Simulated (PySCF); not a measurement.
Gas-phase reaction: GeCl3 + H → GeHCl3

Energies from PySCF, thermal terms from the rigid-rotor harmonic-oscillator model, ideal gas at 1 bar. † marks an energy on the PBE0/def2-TZVP geometry and frequencies. MP2 and CCSD(T) freeze the core. Open shells (unrestricted): GeCl3 (multiplicity 2), H (multiplicity 2); the rest are closed-shell singlets. Ge: all electrons, no relativistic terms. GeCl3: computed as isolated molecules; such fragments, hydroxides, amides, oligomers or adducts are transient or little studied in the gas. MP2 isn't extrapolated to the basis-set limit. CCSD(T) isn't extrapolated to the basis-set limit.

```
level               ΔH°(298 K), kJ
------------------  --------------
BLYP/def2-TZVP†               -301
CCSD(T)/def2-SVP†                …
M06-2X/def2-TZVP†             -323
MP2/def2-SVP†                 -327
PBE/def2-TZVP†                   …
PBE0/def2-QZVP†                  …
PBE0/def2-SVP†                   …
ωB97M-V/def2-TZVP†            -333
ωB97X-V/def2-TZVP†            -341
```

Fill in the missing entries.


- CCSD(T)/def2-SVP†, ΔH°(298 K), kJ: -334
- PBE/def2-TZVP†, ΔH°(298 K), kJ: -305
- PBE0/def2-QZVP†, ΔH°(298 K), kJ: -319
- PBE0/def2-SVP†, ΔH°(298 K), kJ: -320
